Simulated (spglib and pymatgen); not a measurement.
Space group P6₃/mmc (No. 194); a = b = 6.953 Å, c = 5.736 Å, α = β = 90.00°, γ = 120.00°

```json
[
 {"atom": "Ba", "site": "2d", "symmetry": "-6m2", "x": "0.6667", "y": "0.3333", "z": "0.2500"},
 {"atom": "Nb", "site": "2a", "symmetry": "-3m.", "x": "0.0000", "y": "0.0000", "z": "0.0000"},
 {"atom": "S", "site": "6h", "symmetry": "mm2", "x": "0.1704", "y": "0.3407", "z": "0.2500"}
]
```

Question: Compute the powder pattern for neutron radiation (λ = 1.5401 Å).

Answer: Simulated powder pattern, neutron, λ = 1.5401 Å (kinematic, ideal powder, no thermal factors, coherent scattering alone; the 30 strongest lines at most, above 1 %, up to 2θ = 90°):

```json
[
 {"2θ (°)": "14.70", "d (Å)": "6.021", "I/Imax (%)": "58", "hkl": "(1 0 -1 0)"},
 {"2θ (°)": "25.60", "d (Å)": "3.476", "I/Imax (%)": "52", "hkl": "(1 1 -2 0)"},
 {"2θ (°)": "33.58", "d (Å)": "2.666", "I/Imax (%)": "100", "hkl": "(2 0 -2 1)"},
 {"2θ (°)": "34.60", "d (Å)": "2.589", "I/Imax (%)": "48", "hkl": "(1 0 -1 2)"},
 {"2θ (°)": "39.55", "d (Å)": "2.276", "I/Imax (%)": "22", "hkl": "(2 1 -3 0)"},
 {"2θ (°)": "40.74", "d (Å)": "2.212", "I/Imax (%)": "12", "hkl": "(1 1 -2 2)"},
 {"2θ (°)": "43.53", "d (Å)": "2.077", "I/Imax (%)": "87", "hkl": "(2 0 -2 2)"},
 {"2θ (°)": "45.12", "d (Å)": "2.007", "I/Imax (%)": "18", "hkl": "(3 0 -3 0)"},
 {"2θ (°)": "51.18", "d (Å)": "1.783", "I/Imax (%)": "41", "hkl": "(2 1 -3 2)"},
 {"2θ (°)": "52.59", "d (Å)": "1.738", "I/Imax (%)": "70", "hkl": "(2 2 -4 0)"},
 {"2θ (°)": "54.92", "d (Å)": "1.670", "I/Imax (%)": "9.9", "hkl": "(3 1 -4 0)"},
 {"2θ (°)": "55.85", "d (Å)": "1.644", "I/Imax (%)": "7.0", "hkl": "(3 0 -3 2)"},
 {"2θ (°)": "56.99", "d (Å)": "1.614", "I/Imax (%)": "40", "hkl": "(2 0 -2 3)"},
 {"2θ (°)": "62.40", "d (Å)": "1.486", "I/Imax (%)": "11", "hkl": "(2 2 -4 2)"},
 {"2θ (°)": "63.86", "d (Å)": "1.456", "I/Imax (%)": "33", "hkl": "(4 0 -4 1)"},
 {"2θ (°)": "64.50", "d (Å)": "1.443", "I/Imax (%)": "34", "hkl": "(3 1 -4 2)"},
 {"2θ (°)": "64.96", "d (Å)": "1.434", "I/Imax (%)": "17", "hkl": "(0004)"},
 {"2θ (°)": "67.01", "d (Å)": "1.395", "I/Imax (%)": "7.4", "hkl": "(1 0 -1 4)"},
 {"2θ (°)": "70.58", "d (Å)": "1.333", "I/Imax (%)": "40", "hkl": "(4 0 -4 2)"},
 {"2θ (°)": "71.03", "d (Å)": "1.326", "I/Imax (%)": "18", "hkl": "(1 1 -2 4)"},
 {"2θ (°)": "71.76", "d (Å)": "1.314", "I/Imax (%)": "18", "hkl": "(4 1 -5 0)"},
 {"2θ (°)": "76.45", "d (Å)": "1.245", "I/Imax (%)": "32", "hkl": "(3 2 -5 2)"},
 {"2θ (°)": "78.80", "d (Å)": "1.213", "I/Imax (%)": "15", "hkl": "(2 1 -3 4)"},
 {"2θ (°)": "80.28", "d (Å)": "1.195", "I/Imax (%)": "8.3", "hkl": "(4 1 -5 2)"},
 {"2θ (°)": "81.25", "d (Å)": "1.183", "I/Imax (%)": "25", "hkl": "(4 0 -4 3)"},
 {"2θ (°)": "82.60", "d (Å)": "1.167", "I/Imax (%)": "15", "hkl": "(3 0 -3 4)"},
 {"2θ (°)": "83.29", "d (Å)": "1.159", "I/Imax (%)": "7.7", "hkl": "(3 3 -6 0)"},
 {"2θ (°)": "87.25", "d (Å)": "1.116", "I/Imax (%)": "46", "hkl": "(4 2 -6 1)"},
 {"2θ (°)": "87.82", "d (Å)": "1.110", "I/Imax (%)": "8.2", "hkl": "(5 0 -5 2)"},
 {"2θ (°)": "88.24", "d (Å)": "1.106", "I/Imax (%)": "70", "hkl": "(2 2 -4 4)"}
]
```

The structure is the DFT-relaxed one (GGA, GGA+U or r2SCAN) of Materials Project entry mp-35143. (spglib and pymatgen; tolerance 0.01 Å.)
